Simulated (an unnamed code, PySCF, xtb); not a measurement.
Dissociation curve of SMILES C=CCl (C2H3Cl). The C2–Cl6 bond (C2 also carries C, H; Cl6 carries nothing else) is varied alone, starting from the PBE0/def2-TZVP optimised geometry.

Methods: UHF/LANL2DZ = unrestricted Hartree-Fock/LANL2DZ, with its core potentials past Ne run with PySCF 2.14.0; UKS-B3LYP/LANL2DZ = PySCF 2.14.0 with unrestricted B3LYP/LANL2DZ, with its core potentials past Ne; GFN1-xTB (xtb); MRCISD+Q = FIC MRCISD+Q on CASSCF(2,2)/cc-pVTZ, frozen core run with the unnamed code.

Energies relative to the lowest point of each curve near equilibrium, in eV; the last columns give the difference from MRCISD+Q:

| R / Å | UHF/LANL2DZ | UKS-B3LYP/LANL2DZ | GFN1-xTB | MRCISD+Q | UHF/LANL2DZ − MRCISD+Q | UKS-B3LYP/LANL2DZ − MRCISD+Q | GFN1-xTB − MRCISD+Q |
|---|---|---|---|---|---|---|---|
| 1.28 | 7.662 | 7.522 | 6.456 | 6.132 | 1.530 | 1.390 | 0.323 |
| 1.39 | 3.768 | 3.743 | 2.781 | 2.811 | 0.957 | 0.932 | -0.030 |
| 1.44 | 2.620 | 2.625 | 1.789 | 1.865 | 0.755 | 0.760 | -0.076 |
| 1.53 | 1.227 | 1.262 | 0.682 | 0.764 | 0.463 | 0.498 | -0.082 |
| 1.64 | 0.343 | 0.378 | 0.099 | 0.137 | 0.206 | 0.241 | -0.038 |
| 1.67 | 0.211 | 0.241 | 0.037 | 0.061 | 0.150 | 0.180 | -0.024 |
| 1.72 | 0.068 | 0.087 | 0.000 | 0.000 | 0.068 | 0.087 | 0.000 |
| 1.78 | 0.000 | 0.000 | 0.041 | 0.014 | -0.014 | -0.014 | 0.028 |
| 1.86 | 0.038 | 0.008 | 0.202 | 0.138 | -0.100 | -0.130 | 0.063 |
| 1.88 | 0.065 | 0.027 | 0.256 | 0.184 | -0.119 | -0.157 | 0.072 |
| 2.00 | 0.331 | 0.240 | 0.661 | 0.534 | -0.203 | -0.294 | 0.127 |
| 2.15 | 0.804 | 0.652 | 1.276 | 1.072 | -0.268 | -0.420 | 0.204 |
| 2.29 | 1.210 | 1.097 | 1.879 | 1.593 | -0.383 | -0.496 | 0.286 |
| 2.55 | 1.637 | 1.925 | 2.892 | 2.470 | -0.833 | -0.545 | 0.422 |
| 2.81 | 1.828 | 2.597 | 3.658 | 3.140 | -1.312 | -0.543 | 0.518 |
| 3.04 | 1.910 | 2.950 | 4.131 | 3.538 | -1.628 | -0.589 | 0.593 |
| 3.44 | 1.972 | 3.282 | 4.609 | 3.889 | -1.917 | -0.607 | 0.720 |
| 3.74 | 1.992 | 3.414 | 4.776 | 3.992 | -2.001 | -0.579 | 0.783 |
| 4.21 | 2.005 | 3.519 | — | 4.052 | -2.047 | -0.532 | — |
| 4.58 | 2.010 | 3.558 | — | 4.067 | -2.057 | -0.509 | — |
| 5.11 | 2.014 | 3.583 | — | 4.076 | -2.062 | -0.493 | — |
| 6.04 | 2.016 | 3.594 | — | 4.080 | -2.064 | -0.487 | — |

UHF/LANL2DZ is furthest from MRCISD+Q at 6.04 (-2.064 eV, below); its mean absolute difference over the points is 0.961 eV.

UKS-B3LYP/LANL2DZ is furthest from MRCISD+Q at 1.28 (1.390 eV, above); its mean absolute difference over the points is 0.476 eV.

GFN1-xTB is furthest from MRCISD+Q at 3.74 (0.783 eV, above); its mean absolute difference over the points is 0.244 eV.

A dash means that the run gave no value there, or that the column was ended at a point which the program doubted or which failed a test of continuity chosen for this set; such a test can also cut sound points.

The unrestricted solution behind UHF/LANL2DZ changes between 2.29 and 2.55 Å, which can leave a kink. The unrestricted determinant behind UHF/LANL2DZ is spin-contaminated at 1.64 to 6.04 Å (<S²> up to 1.3, against 0.00 for a pure singlet). The unrestricted determinant behind UKS-B3LYP/LANL2DZ is spin-contaminated at 2.81 to 6.04 Å (<S²> up to 1.0, against 0.00 for a pure singlet).
